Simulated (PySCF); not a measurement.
Gas-phase reaction: 2 CH3I + C2H6 → 2 HI + C4H10 (n-butane)

Method: PySCF energies (xtb for GFN2) plus ideal-gas RRHO corrections (1 bar). † marks an energy on the PBE0/def2-TZVP geometry and frequencies; other levels use their own. All species are closed-shell singlets. B3LYP is the form with VWN-RPA correlation. I: scalar-relativistic def2 core potential, no spin-orbit coupling.

```tsv
level	ΔH°(298 K), kJ
B3LYP/def2-TZVP†	-12
BLYP/def2-TZVP†	-4
GFN2-xTB	-94
M06-2X/def2-TZVP†	___
PBE/def2-SVP	___
PBE0/def2-SVP†	___
PBE0/def2-TZVP	-19
```

### Question
Complete the blanks.

### Answer

- M06-2X/def2-TZVP†, ΔH°(298 K), kJ: -14
- PBE/def2-SVP, ΔH°(298 K), kJ: -35
- PBE0/def2-SVP†, ΔH°(298 K), kJ: -42
